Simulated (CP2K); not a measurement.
Converging shifted k-point meshes: Li2O (I4mm, 3 atoms in the cell)

```xyz
3
Lattice="3.2505 0.0000 0.0000 1.6253 2.8150 0.0000 1.6253 0.9383 2.6540" Properties=species:S:1:pos:R:3 pbc="T T T"
Li     1.6252     0.9383     0.6635
Li     4.8757     2.8150     1.9905
O      0.0354     0.0204    -0.0289
```

Method of the run: LDA (Pade form), GPW, DZVP-MOLOPT-SR-GTH basis, GTH-PADE potentials (GTH_POTENTIALS) (CP2K 2026.2).

Base settings: CUTOFF = 450 Ry; REL_CUTOFF = 60 Ry; SMEAR/METHOD = FERMI_DIRAC; ELECTRONIC_TEMPERATURE = 232.09 K; KPOINTS/SCHEME = MONKHORST-PACK 4 4 4; GAMMA_CENTERED = T; XC_FUNCTIONAL = PADE; Li/BASIS_SET = DZVP-MOLOPT-SR-GTH; Li/POTENTIAL = GTH-PADE-q3; O/BASIS_SET = DZVP-MOLOPT-SR-GTH.

In this ladder: GAMMA_CENTERED = default.

Shifted meshes do not hold Γ, so a gap read on them misses any band edge there.

Only quantities that move along the ladder and can be compared are tabulated.

The starting cell has typed, rounded lattice constants, without a prior relaxation at this level. Its lattice was rescaled by up to half a per cent. One atom was moved a little off its site on purpose. Values carry the incompleteness of an atom-centred basis. In the base run, with a pressure of about -5 GPa the cell is away from its equilibrium volume at this level.

| KPOINTS/SCHEME | pressure (GPa) | largest difference of a force vector from the last step's (eV/Å) | gap on the mesh (eV) |
|---|---|---|---|
| MONKHORST-PACK 2 2 2 | -4.56 | 0.244 | 7.063 |
| MACDONALD 3 3 3 0.1666666667 0.1666666667 0.1666666667 | -4.90 | 0.025 | 6.174 |
| MONKHORST-PACK 4 4 4 | -4.86 | 0.010 | 5.724 |
| MACDONALD 5 5 5 0.1 0.1 0.1 | -4.84 | 0.001 | 5.475 |
| MONKHORST-PACK 6 6 6 | -4.84 | 0.000 | 5.337 |
| MACDONALD 7 7 7 0.07142857143 0.07142857143 0.07142857143 | -4.84 | 0.000 | 5.253 |
| MONKHORST-PACK 8 8 8 | -4.84 | 0.000 | 5.199 |
| MACDONALD 9 9 9 0.05555555556 0.05555555556 0.05555555556 | -4.84 | 0.000 | 5.161 |
| MONKHORST-PACK 10 10 10 | -4.84 | 0.000 | 5.134 |
| MACDONALD 11 11 11 0.04545454545 0.04545454545 0.04545454545 | -4.84 | 0.000 | 5.114 |

Coarsest KPOINTS/SCHEME that holds the forces within 0.005 eV/Å of the last step, with all finer ones: MACDONALD 5 5 5 0.1 0.1 0.1; the step before is off by 0.010 eV/Å.

Coarsest KPOINTS/SCHEME that holds the pressure within 0.2 GPa of the last step, with all finer ones: MACDONALD 3 3 3 0.1666666667 0.1666666667 0.1666666667; the step before is off by 0.28 GPa.
